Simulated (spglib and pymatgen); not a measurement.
# Mn2Bi3Sb3O14: one structure

```
CELL_PARAMETERS angstrom
      3.77820     2.18134     5.99447
     -3.77820     2.18134     5.99447
      0.00000    -4.36269     5.99447
ATOMIC_POSITIONS crystal
  Mn 0.00000 0.00000 0.00000
  Mn 0.50000 0.50000 0.50000
  Sb 0.00000 0.50000 0.00000
  Sb 0.00000 0.00000 0.50000
  Sb 0.50000 0.00000 0.00000
  Bi 0.50000 0.00000 0.50000
  Bi 0.50000 0.50000 0.00000
  Bi 0.00000 0.50000 0.50000
  O  0.38589 0.38589 0.38589
  O  0.61411 0.61411 0.61411
  O  0.31894 0.91779 0.31894
  O  0.68106 0.08221 0.68106
  O  0.31894 0.31894 0.91779
  O  0.68106 0.68106 0.08221
  O  0.91779 0.31894 0.31894
  O  0.08221 0.68106 0.68106
  O  0.90983 0.35276 0.90983
  O  0.09017 0.64724 0.09017
  O  0.90983 0.90983 0.35276
  O  0.09017 0.09017 0.64724
  O  0.35276 0.90983 0.90983
  O  0.64724 0.09017 0.09017
```

**Question.** Write the same structure as an XYZ file.

**Answer.** 
```xyz
22
Lattice="3.7782 2.1813 5.9945 -3.7782 2.1813 5.9945 0.0000 -4.3627 5.9945" Properties=species:S:1:pos:R:3 pbc="T T T"
Mn     3.7782     2.1813     5.9945
Mn     0.0000     0.0000     8.9917
Sb     1.8891     3.2720     8.9917
Sb     0.0000    -2.1813     2.9972
Sb    -1.8891    -1.0907    14.9862
Bi    -1.8891     1.0907    11.9889
Bi     0.0000     2.1813     5.9945
Bi     1.8891     1.0907    11.9889
O      0.0000     0.0000     6.9395
O      0.0000     0.0000    11.0439
O     -2.2626     1.3063     9.3254
O      2.2626    -1.3063     8.6580
O      0.0000    -2.6126     9.3254
O      0.0000     2.6126     8.6580
O      2.2626     1.3063     9.3254
O     -2.2626    -1.3063     8.6580
O      2.1047    -1.2152    13.0225
O     -2.1047     1.2152     4.9609
O      0.0000     2.4303    13.0225
O      0.0000    -2.4303     4.9609
O     -2.1047    -1.2152    13.0225
O      2.1047     1.2152     4.9609
```

The structure is the DFT-relaxed one (GGA, GGA+U or r2SCAN) of Materials Project entry mp-1221942. Analysis: spglib and pymatgen, 0.01 Å.
